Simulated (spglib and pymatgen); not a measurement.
This cell was written in a non-standard basis with a shifted origin.

```
EuGePt
1.0
  -11.06043    -1.91312    -1.55658
   -3.60864     2.45420    -4.87442
   -6.32992    -3.42036    -5.81755
Eu Ge Pt
4 4 4
Direct
  0.87346   0.70590   0.33317
  0.37346   0.70774   0.08225
  0.12254   0.45682   0.83317
  0.62254   0.95682   0.08409
  0.41967   0.45682   0.83317
  0.91967   0.95682   0.48983
  0.57633   0.30016   0.33317
  0.07633   0.11348   0.67651
  0.82611   0.45682   0.83317
  0.16989   0.11304   0.33317
  0.66989   0.30060   0.48939
  0.32611   0.95682   0.67695
```

**Question.** Determine the space group and list the independent atoms.

**Answer.** Cubic, point group 23, Pearson symbol cP12; the primitive cell holds 12 atoms. Sites, in one of the equivalent choices of origin:

Space group P2₁3 (No. 198); a = b = c = 6.5426 Å, α = β = γ = 90.00°

```
atom  site  symmetry       x       y       z
----  ----  --------  ------  ------  ------
Eu      4a       .3.  0.1255  0.1255  0.1255
Ge      4a       .3.  0.8283  0.8283  0.8283
Pt      4a       .3.  0.4219  0.4219  0.4219
```

Coordinates from mp-19798 of the Materials Project (computed, not measured). By spglib and pymatgen, symprec 0.01 Å.
